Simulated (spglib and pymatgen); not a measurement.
Simulated powder pattern, Cu Kα, λ = 1.54184 Å (kinematic, ideal powder, no thermal factors, no anomalous dispersion; the 14 strongest lines at most, above 1 %, up to 2θ = 90°):

```json
[
 {"2θ (°)": "9.79", "I/Imax (%)": "89"},
 {"2θ (°)": "19.65", "I/Imax (%)": "14"},
 {"2θ (°)": "28.04", "I/Imax (%)": "11"},
 {"2θ (°)": "31.00", "I/Imax (%)": "100"},
 {"2θ (°)": "38.33", "I/Imax (%)": "20"},
 {"2θ (°)": "39.90", "I/Imax (%)": "15"},
 {"2θ (°)": "41.74", "I/Imax (%)": "55"},
 {"2θ (°)": "42.98", "I/Imax (%)": "17"},
 {"2θ (°)": "52.89", "I/Imax (%)": "22"},
 {"2θ (°)": "59.11", "I/Imax (%)": "29"},
 {"2θ (°)": "67.52", "I/Imax (%)": "10"},
 {"2θ (°)": "69.54", "I/Imax (%)": "20"},
 {"2θ (°)": "76.20", "I/Imax (%)": "9.6"},
 {"2θ (°)": "89.67", "I/Imax (%)": "9.9"}
]
```

Question: Which structure gives this pattern?
A. La(SiOs)2, I4/mmm (No. 139), a = b = 4.2328 Å, c = 10.0211 Å, α = β = γ = 90.00°
B. La2Os2I, P6₃/mmc (No. 194), a = b = 4.3281 Å, c = 18.0751 Å, α = β = 90.00°, γ = 120.00°
C. La2TeI2, R-3m, hexagonal axes (No. 166), a = b = 4.5669 Å, c = 33.3111 Å, α = β = 90.00°, γ = 120.00°
D. LaGe3Os, I4mm (No. 107), a = b = 4.4489 Å, c = 10.1810 Å, α = β = γ = 90.00°

Answer: B, La2Os2I, P6₃/mmc (No. 194), a = b = 4.3281 Å, c = 18.0751 Å, α = β = 90.00°, γ = 120.00°

Other candidates: LaGe3Os, DFT-relaxed, Materials Project mp-1069898; La2TeI2, DFT-relaxed, Materials Project mp-543029; La(SiOs)2, DFT-relaxed, Materials Project mp-567203.

The structure is the DFT-relaxed one (GGA, GGA+U or r2SCAN) of Materials Project entry mp-1205536. (spglib and pymatgen; tolerance 0.01 Å.)
